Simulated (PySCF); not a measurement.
Gas-phase reaction: 2 InCl₂ + InH₂Cl → 2 HCl + 3 InCl

Computed with PySCF and rigid-rotor harmonic-oscillator thermochemistry at 1 bar. † marks an energy on the PBE0/def2-TZVP geometry and frequencies. MP2 and CCSD(T) freeze the core. Open shells (unrestricted): InCl₂ (multiplicity 2); the rest are closed-shell singlets. B3LYP is the form with VWN-RPA correlation. In: scalar-relativistic def2 core potential, no spin-orbit coupling. InCl₂, InH₂Cl: computed as isolated molecules; such fragments, hydroxides, amides, oligomers or adducts are transient or little studied in the gas. MP2 isn't extrapolated to the basis-set limit; its ΔH°(298 K) is -80.7 kJ in def2-SVP and -159.2 kJ in def2-TZVPP. CCSD(T) isn't extrapolated to the basis-set limit; its ΔH°(298 K) is -119.1 kJ in def2-SVP and -139.4 kJ in def2-TZVPP. The harmonic model lacks anharmonicity and excited electronic states, which grow with temperature; levels with a mode under 35 cm⁻¹ are left out. Soft modes under 120 cm⁻¹ make the harmonic entropy rough for InCl₂.

ΔH° and ΔS° at 298 K: B3LYP/def2-TZVP† -167 kJ, 214 J/K; BLYP/def2-TZVP† -190 kJ, 214 J/K; CCSD(T)/def2-SVP† -119 kJ, 214 J/K; CCSD(T)/def2-TZVPP† -139 kJ, 214 J/K; MP2/def2-SVP† -81 kJ, 214 J/K.

**Question.** With the heat capacities included, give log10 K (1 bar) at 1000, 1400, 1600, 2000, 2500 K from B3LYP/def2-TZVP†, BLYP/def2-TZVP†, CCSD(T)/def2-SVP†, CCSD(T)/def2-TZVPP†, MP2/def2-SVP†.

**Answer.** 
```csv
T (K),B3LYP/def2-TZVP†,BLYP/def2-TZVP†,CCSD(T)/def2-SVP†,CCSD(T)/def2-TZVPP†,MP2/def2-SVP†
1000,19.8,20.9,17.2,18.3,15.2
1400,17.1,17.9,15.3,16.0,13.9
1600,16.2,17.0,14.7,15.3,13.4
2000,15.0,15.6,13.8,14.3,12.8
2500,14.0,14.5,13.0,13.4,12.2
```
